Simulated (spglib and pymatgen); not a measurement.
Simulated powder pattern, Co Kα, λ = 1.79026 Å (kinematic, ideal powder, no thermal factors, no anomalous dispersion; the 14 strongest lines at most, above 1 %, up to 2θ = 90°):

```json
[
 {"2θ (°)": "34.52", "I/Imax (%)": "98"},
 {"2θ (°)": "34.66", "I/Imax (%)": "100"},
 {"2θ (°)": "35.70", "I/Imax (%)": "72"},
 {"2θ (°)": "36.64", "I/Imax (%)": "64"},
 {"2θ (°)": "36.67", "I/Imax (%)": "60"},
 {"2θ (°)": "38.08", "I/Imax (%)": "67"},
 {"2θ (°)": "50.11", "I/Imax (%)": "22"},
 {"2θ (°)": "51.09", "I/Imax (%)": "37"},
 {"2θ (°)": "54.49", "I/Imax (%)": "34"},
 {"2θ (°)": "56.58", "I/Imax (%)": "17"},
 {"2θ (°)": "60.62", "I/Imax (%)": "19"},
 {"2θ (°)": "62.47", "I/Imax (%)": "20"},
 {"2θ (°)": "63.90", "I/Imax (%)": "19"},
 {"2θ (°)": "64.79", "I/Imax (%)": "17"}
]
```

Task: Which structure gives this pattern?
A. Sm3FeO6, Cmc2₁ (No. 36), a = 9.0676 Å, b = 11.3705 Å, c = 5.5505 Å, α = β = γ = 90.00°
B. SmAs2Pd3, C2/m (No. 12), a = 16.6434 Å, b = 4.0875 Å, c = 10.0339 Å, α = γ = 90.00°, β = 107.75°
C. Sm(BO2)3, C2/c (No. 15), a = 9.7113 Å, b = 8.0554 Å, c = 6.2715 Å, α = γ = 90.00°, β = 126.23°
D. Sm4PdO7, P-1 (No. 2), a = 6.8677 Å, b = 7.2063 Å, c = 7.8565 Å, α = 69.08°, β = 71.72°, γ = 84.19°

Result: D, Sm4PdO7, P-1 (No. 2), a = 6.8677 Å, b = 7.2063 Å, c = 7.8565 Å, α = 69.08°, β = 71.72°, γ = 84.19°

Other candidates: Sm(BO2)3, DFT-relaxed, Materials Project mp-11709; Sm3FeO6, DFT-relaxed, Materials Project mp-1105484; SmAs2Pd3, DFT-relaxed, Materials Project mp-1208854.

The structure is the DFT-relaxed one (GGA, GGA+U or r2SCAN) of Materials Project entry mp-1208908. (spglib and pymatgen; tolerance 0.01 Å.)
